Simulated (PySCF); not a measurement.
Gas-phase reaction: GeH3Cl + 2 Cl = GeHCl + 2 HCl

Computed with PySCF and rigid-rotor harmonic-oscillator thermochemistry at 1 bar. † marks an energy on the PBE0/def2-TZVP geometry and frequencies; other levels use their own. MP2 freezes the core. 6-31G* has spherical d functions here. Open shells (unrestricted): Cl (multiplicity 2); the rest are closed-shell singlets. Spin-orbit splitting is ignored; it lowers the true energy and changes the entropy of Cl. Ge: all electrons, no relativistic terms. GeHCl: computed as isolated molecules; such fragments, hydroxides, amides, oligomers or adducts are transient or little studied in the gas. MP2 isn't extrapolated to the basis-set limit.

HF/def2-TZVP† gives ΔH°(298 K) = -157 kJ.

### Question
What do r2SCAN/def2-TZVP†, MP2/def2-TZVPP†, HF/6-31G* give?

### Answer
r2SCAN/def2-TZVP†: -302 kJ; MP2/def2-TZVPP†: -304 kJ; HF/6-31G*: -121 kJ. For scale, ΔH°(298 K) is -157 kJ at this level, -319 kJ at ωB97M-V/def2-TZVP†, and runs from -379 to -121 kJ over the 20 levels computed.
